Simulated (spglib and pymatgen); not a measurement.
```cif
data_Ba6O36V12
_chemical_formula_sum 'Ba6 V12 O36'
_space_group_name_H-M_alt 'C222'
_space_group_IT_number 21
_space_group_name_Hall 'C 2 2'
_cell_length_a 8.51460
_cell_length_b 12.69270
_cell_length_c 7.96182
_cell_angle_alpha 90.000
_cell_angle_beta 90.000
_cell_angle_gamma 90.000
loop_
_atom_site_label
_atom_site_type_symbol
_atom_site_symmetry_multiplicity
_atom_site_Wyckoff_symbol
_atom_site_fract_x
_atom_site_fract_y
_atom_site_fract_z
_atom_site_occupancy
Ba1 Ba 4 g 0.00000 0.16310 0.00000 1
Ba2 Ba 2 d 0.50000 0.50000 0.50000 1
V1 V 4 k 0.25000 0.25000 0.43517 1
V2 V 8 l 0.17568 0.57337 0.24001 1
O1 O 8 l 0.27577 0.13322 0.56196 1
O2 O 8 l 0.16786 0.66010 0.08666 1
O3 O 8 l 0.09323 0.22511 0.31835 1
O4 O 4 j 0.00000 0.50000 0.25496 1
O5 O 8 l 0.16699 0.00156 0.19983 1
```

Task: Which lines does a powder of this crystal give with Ag Kα radiation (λ = 0.560885 Å)?

Result: Simulated powder pattern, Ag Kα, λ = 0.560885 Å (kinematic, ideal powder, no thermal factors, no anomalous dispersion; the 30 strongest lines at most, above 1 %, up to 2θ = 30°):

```tsv
2θ (°)	d (Å)	I/Imax (%)	hkl
4.55	7.071	36	(110)
8.57	3.754	16	(201)
9.27	3.469	68	(112)
9.40	3.421	100	(131)
9.54	3.372	16	(022)
9.96	3.231	69	(221)
10.92	2.948	23	(041)
11.07	2.908	22	(202)
11.62	2.770	24	(310)
13.15	2.448	13	(023)
13.24	2.433	12	(150)
13.29	2.423	15	(241)
14.26	2.260	35	(331)
14.83	2.174	32	(133)
15.19	2.122	12	(223)
16.20	1.990	11	(004)
17.03	1.894	16	(260)
17.18	1.877	17	(402)
17.27	1.868	13	(062)
17.57	1.837	8.8	(243)
17.99	1.793	8.6	(153)
18.31	1.762	16	(333)+(134)
18.70	1.726	11	(441)
18.87	1.711	9.0	(262)
18.89	1.709	16	(352)
19.98	1.616	10	(314)
20.85	1.550	10	(531)
22.03	1.468	12	(135)+(532)
22.68	1.427	16	(372)
23.58	1.372	11	(264)
```

Coordinates from mp-18929 of the Materials Project (computed, not measured). (spglib and pymatgen; tolerance 0.01 Å.)
